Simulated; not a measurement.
# KSrBiWO6 (F-43m): how G0W0 depends on its starting point, part 2 of 2

One-shot GW is not self-consistent; how far does the start matter for KSrBiWO6 (F-43m)?

G0W0 on several functionals, plane waves, PAW. Known limits of the many-body steps: not at the basis limit; no spin-orbit coupling.

So far. Step 2 (G0W0 on PBE): The gap on the mesh goes from 1.99 eV to 2.94 eV, a correction of +0.95 eV. Between the two edge states, bare exchange in place of the xc potential would open the gap by 7.84 eV, and correlation takes back 6.89 eV.

In doubt: masses and optical values from hybrid runs of this build are listed as unsure, which bears on the screening that GW takes from such a start.

## Step 3: G0W0 on r2SCAN

The same correction from a different start measures what one shot leaves open.

This step: G0W0 on r2SCAN, plane waves, PAW; PAW set soft_1.

input.yaml

```yaml
crystal:
  lattice:
    - [0.0, 4.27241772, 4.27241772]
    - [4.27241772, 0.0, 4.27241772]
    - [4.27241772, 4.27241772, 0.0]
  atoms:
    - { symbol: K, position: [0.25, 0.25, 0.25] }
    - { symbol: Sr, position: [0.75, 0.75, 0.75] }
    - { symbol: Bi, position: [0.0, 0.0, 0.0] }
    - { symbol: W, position: [0.5, 0.5, 0.5] }
    - { symbol: O, position: [0.7264775472, 0.2735224528, 0.2735224528] }
    - { symbol: O, position: [0.2735224528, 0.7264775472, 0.7264775472] }
    - { symbol: O, position: [0.7264775472, 0.7264775472, 0.2735224528] }
    - { symbol: O, position: [0.2735224528, 0.2735224528, 0.7264775472] }
    - { symbol: O, position: [0.2735224528, 0.7264775472, 0.2735224528] }
    - { symbol: O, position: [0.7264775472, 0.2735224528, 0.7264775472] }
kpoints:
  mp_grid: { grid: [4, 4, 4] }
hamiltonian:
  xc: r2scan
  pseudopotentials: { kind: paw, paw: { folder: soft_1 } }
scf:
  occupations: { method: fixed }
gw:
  n_empty_bands: 855
  ecut_chi: 180.0
  qp_bands: [v3, c3]
  qp_kpoints: band_edges
  screening: { model: contour_deformation }
```

The run is started by

```bash
> dft run input.yaml --threads 2 --pin off --max-ram 92160MiB --backend cuda --events-out ev --progress --plain --runs-dir out --devices 1 --max-vram 13GiB
```

Numbers of over 12 decimals in the logs are rounded to 6 here.

The log of the run:

```text
GPUs: using 1 of 1 available (devices: 1).
[...]
GPU FFT provider: cuFFT
GPU libraries: cuBLAS 13.8.2, cuFFT 12.4.0, cuSOLVER 12.3.4
Crystal: 10 atoms, lattice volume = 155.974 Å³
Basis set: ecut = 500 eV, 3839 PW (Γ), exchange–correlation on 180×180×180 points (64 copies of the dense FFT grid, shifted against one another)
Bands: 52, of which v1, the nominal top of the filled ones, is band 42 counted from 1 (41 counted from 0)
Symmetry: 24 space group operations
[...]
k-points: 8 of 64 (time reversal used)
[...]
GPU buffer pool allocated for 91125 grid points (all kernels)
[...]
SCF iter   1: F=—  HF=-31330.357570 eV  |F-HF|=—  |Δ(HF+E_count)|=         —  Δρ=7.26e-2  dr2=1.50e1  dr2_τ=1.08e0  ethr=3.10e-3  ⟨swp⟩=6.6  Hψ=1537  notcnv=0  defer=40
[...]
SCF iter   9: F=-31327.259183 eV  HF=-31327.259183 eV  |F-HF|=2.56e-8  |Δ(HF+E_count)|=   8.02e-7  Δρ=4.35e-6  dr2=5.64e-8  dr2_τ=1.35e-8  ethr=1.19e-10  ⟨swp⟩=13.1  Hψ=2228  notcnv=0
SCF 1 converged in 9 iterations: F = -31327.259183 eV  dr2 = 5.64e-8
[...]
NSCF: frozen V_eff on 8 k-points
[...]
G₀W₀ screening: q 1/8
[... further progress lines ...]
[...]
SCF converged after 9 iterations
Free energy (F): -31327.259183 eV
[...]
Internal energy: -31327.259183 eV  (E = F + TS)
E sigma→0 (E₀):  -31327.259183 eV
Fermi energy:    8.311279 eV
[...]
--- Band table (eV; the first three rows and the last of 8) ---
  k-point 0: bands = [... 38 lower, 6.4044, 7.2969, 7.2969, 7.2969, 10.9100, 10.9100, 10.9100, 12.7941, ... 6 higher]
  k-point 1: bands = [... 38 lower, 7.0514, 7.0514, 7.1834, 7.6099, 10.7753, 11.0148, 11.0148, 12.7149, ... 6 higher]
  k-point 2: bands = [... 38 lower, 6.7280, 6.7280, 7.0326, 8.3113, 10.5549, 11.0154, 11.0154, 12.6513, ... 6 higher]
  k-point 7: bands = [... 38 lower, 6.5669, 6.9130, 6.9920, 7.2997, 11.0656, 11.0927, 11.6264, 12.6458, ... 6 higher]
[...]
0    40      7.2969   -25.7741     4.4541   -21.0443  0.7226     7.0198     7.0212  root
     0    41      7.2969   -25.7741     4.4541   -21.0443  0.7226     7.0198     7.0212  root
     0    42      7.2969   -25.7741     4.4541   -21.0443  0.7226     7.0198     7.0212  root
     0    43     10.9100   -14.9430    -4.5170   -20.1554  0.7704    11.6125    11.6054  root
     0    44     10.9100   -14.9430    -4.5170   -20.1554  0.7704    11.6125    11.6054  root
     0    45     10.9100   -14.9430    -4.5170   -20.1554  0.7704    11.6125    11.6054  root
     1    40      7.0514   -25.3542     4.4515   -20.5964  0.7218     6.7432     6.7450  root
     1    41      7.1834   -25.6320     4.4877   -20.8538  0.7214     6.8913     6.8929  root
[...]
7    42      7.2997   -25.6903     3.0748   -22.3192  0.7533     7.0022     7.0035  root
     7    43     11.0656   -15.0579    -4.5500   -20.3350  0.7678    11.8007    11.7927  root
     7    44     11.0927   -15.3381    -4.4981   -20.5657  0.7657    11.8302    11.8222  root
     7    45     11.6264   -16.7208    -4.7450   -22.3065  0.7485    12.4800    12.4670  root
```

The job ended after 44 s (1 × NVIDIA H100 80GB HBM3 (shared by 6 runs) with 2 threads of AMD EPYC 7R13 (Zen 3), shared host; peak memory 3.2 GiB; 54 s of CPU time).

Numbers from this step:

```yaml
bands_summed: 897
rpa_eps_infinity_on_this_mesh_eigenvalues: 4.844, 4.844, 4.844
plane_waves_in_the_screening_matrix: 869
q_points_in_the_mesh: 64
g0w0_gap_on_the_mesh: 3.112 eV
k_of_the_valence_top: 0, 0, -0.5
k_of_the_conduction_bottom: 0, 0, -0.5
starting_gap_on_the_mesh: 2.244 eV
z_at_the_valence_top: 0.7655
z_at_the_conduction_bottom: 0.7841
least_direct_g0w0_gap_on_the_computed_points: 3.112 eV
```

Against the run with 4×4×4 mesh, 855 empty bands, screening to 180 eV, PAW set soft_1 files on PBE, the gap moves by +0.18 eV, while the start moved by +0.26 eV.

## Step 4: G0W0 on HSE06

This step: G0W0 on HSE06, plane waves, PAW; PAW set soft_1.

Changes to input.yaml since step 3:

```diff
@@ -19,3 +19,3 @@
 hamiltonian:
-  xc: r2scan
+  xc: hse06
   pseudopotentials: { kind: paw, paw: { folder: soft_1 } }
```

The log of the run:

```text
GPUs: using 1 of 1 available (devices: 1).
[...]
davidson cushion auto → on  (no smearing: the cushion is to keep the highest requested band from converging to the state above it; pin scf.eigensolver.cushion to override)
[...]
GPU FFT provider: cuFFT
GPU libraries: cuBLAS 13.8.2, cuFFT 12.4.0, cuSOLVER 12.3.4
Crystal: 10 atoms, lattice volume = 155.974 Å³
Basis set: ecut = 420 eV, 3071 PW (Γ)
[...]
1    40      6.3412   -25.3814     4.1542   -21.3001  0.7485     6.4141     6.4142  root
     1    41      6.4771   -25.6286     4.1847   -21.5291  0.7482     6.5621     6.5622  root
[...]
7    42      6.7543   -25.5954     2.7905   -22.7697  0.7779     6.7191     6.7191  root
     7    43     11.4238   -14.4759    -4.3934   -19.2816  0.7928    11.8379    11.8360  root
     7    44     11.4397   -14.7236    -4.3492   -19.4910  0.7913    11.8598    11.8579  root
     7    45     12.0592   -16.2991    -4.5716   -21.3504  0.7746    12.5420    12.5390  root
[key lines of the parts left out:]
Free energy (F): -31283.208947 eV
Fermi energy:    7.846550 eV
```

The job ended after 2 min (1 × NVIDIA H100 80GB HBM3 (shared by 6 runs) with 2 threads; peak memory 3.1 GiB; 2.6 min of CPU time).

This step gave:

```
bands summed                                 : 897
RPA ε∞ on this mesh (eigenvalues)            : 4.190, 4.190, 4.190
plane waves in the screening matrix          : 869
G0W0 gap on the mesh                         : 3.371 eV
k of the valence top                         : 0, 0, -0.5
k of the conduction bottom                   : 0, 0, -0.5
starting gap on the mesh                     : 2.964 eV
least direct G0W0 gap on the computed points : 3.371 eV
```

Against the run with 4×4×4 mesh, 855 empty bands, screening to 180 eV, PAW set soft_1 files on r2SCAN, the gap moves by +0.26 eV, while the start moved by +0.72 eV.

## Step 5: The starts together

All on the 4×4×4 mesh with 855 empty bands and screening to 180 eV. Times are wall times on 1 × NVIDIA H100 80GB HBM3 (shared by 6 runs) with 2 threads of AMD EPYC 7R13 (Zen 3), shared host, good to a factor of about two.

```tsv
start	starting gap (eV)	shift (eV)	G0W0 gap (eV)	RPA ε∞ (harmonic mean)	Z (valence, conduction)	time
PBE	1.99	+0.95	2.94	5.42	0.75, 0.78	47 s
r2SCAN	2.24	+0.87	3.11	4.84	0.77, 0.78	44 s
HSE06	2.96	+0.41	3.37	4.19	0.79, 0.81	2 min
```

The parts of the quasiparticle energy at the two band edges (eV; QP = start + Σx + Σc − Vxc):

```tsv
run	edge	start	Σx	Σc	Vxc	Z	QP
PBE	valence top	8.55	-25.44	2.68	-22.33	0.75	8.11
PBE	conduction bottom	10.54	-13.57	-4.22	-18.29	0.78	11.04
r2SCAN	valence top	8.31	-25.44	2.54	-22.61	0.77	8.03
r2SCAN	conduction bottom	10.55	-13.78	-4.28	-18.65	0.78	11.14
HSE06	valence top	7.85	-25.35	2.33	-22.97	0.79	7.79
HSE06	conduction bottom	10.81	-13.10	-4.13	-17.59	0.81	11.16
```

For a hybrid start, Vxc holds its share of exact exchange.

## Step 6: Summary of results

* G0W0@PBE: 2.94 eV (start 1.99 eV)
* G0W0@r2SCAN: 3.11 eV (start 2.24 eV)
* G0W0@HSE06: 3.37 eV (start 2.96 eV)
* known limits: not at the basis limit; no spin-orbit coupling

The starting gaps span 0.98 eV and the G0W0 gaps 0.44 eV. Between PBE and HSE06, 0.44 eV of the 0.98 eV survives, 45 %. HSE06 screens less than PBE (ε∞ 4.19 against 5.42). Of the 0.44 eV by which its G0W0 gap is higher, the correlation part gives +0.44 eV, and exchange with the one-particle terms, which follow the orbitals, +0.0003 eV. The smallest correction, +0.41 eV, is on HSE06, the start nearest to reproducing itself. Bands and cutoff are finite, so the gap is not at the basis limit. The miss can reach some tenths of an eV and take either sign; the mesh is an error of its own. Where an edge is built on 6p states of lead, bismuth or thallium, scalar-relativistic gaps usually stand too wide, by a few tenths to over one eV. The many-body steps are scalar-relativistic: spin-orbit coupling is not in them.

[Paths, hosts, dates, memory and timing lines, banners, echoed tables and standing remarks are left out of the program output.]

[Logs are printed without paths, hosts, clocks, repeated set-up lines and the standing remarks that a program may print on its own settings, such as how far it seeks lower states.]

[Runs of the session that timed out or met a known fault of the program may be left out.]

[Cells called generated may have been cut or substituted from an entry of the Crystallography Open Database or the Materials Project.]

[Hosts, paths, dates, database ids (printed as entryN), source tags and the programs' standing remarks are cut or masked in the printed files.]
